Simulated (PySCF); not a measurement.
Mg4, neutral, multiplicity 1. Atoms are numbered in the order given.

```xyz
4

Mg     1.0901     1.0901     1.0901
Mg    -1.0901     1.0901    -1.0901
Mg    -1.0901    -1.0901     1.0901
Mg     1.0901    -1.0901    -1.0901
```
Charge 0, spin multiplicity 1.

Coordinates come from a PBE0-D3(BJ)/def2-TZVP optimisation.

Level of theory: PBE/def2-TZVPD in PySCF.

The molecule is in vacuum.

Computed frontier levels, gap, dipole moment and polarisability:
```yaml
highest_occupied_level: -4.47 eV
lowest_empty_level: -2.47 eV
orbital_gap: 2.00 eV
dipole_moment: 0.00 D
quadrupole, principal values (traceless, Buckingham form, about the centre of nuclear charge): 0.00, 0.00, 0.00 D·Å
mean_static_polarisability: 287.0 bohr³ (42.53 Å³)
polarisability_principal_values: 287.0, 287.0, 287.0 bohr³
```
